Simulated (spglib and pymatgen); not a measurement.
## MgNb2O6 in Pbcn

Space group Pbcn (No. 60); a = 14.2946 Å, b = 5.7458 Å, c = 5.0626 Å, α = β = γ = 90.00°

| atom | site | symmetry | x | y | z |
|---|---|---|---|---|---|
| Mg | 4c | .2. | 0.0000 | 0.1643 | 0.2500 |
| Nb | 8d | 1 | 0.3407 | 0.1848 | 0.2516 |
| O | 8d | 1 | 0.2442 | 0.3768 | 0.0795 |
| O | 8d | 1 | 0.5786 | 0.3867 | 0.0879 |
| O | 8d | 1 | 0.0949 | 0.3939 | 0.4266 |

Q: Decompose the zone-centre vibrations into irreducible representations and say which are IR or Raman active.

A: Point group mmm, 36 atoms in the primitive cell, 108 modes. Γ = 13Ag + 14B1g + 13B2g + 14B3g + 13Au + 14B1u + 13B2u + 14B3u. Acoustic: B1u + B2u + B3u. IR active: 13B1u + 12B2u + 13B3u. Raman active: 13Ag + 14B1g + 13B2g + 14B3g. Silent: 13Au. (Labels as in phonopy's character tables, standard setting.)

The structure is the DFT-relaxed one (GGA, GGA+U or r2SCAN) of Materials Project entry mp-17953. By spglib and pymatgen, symprec 0.01 Å.
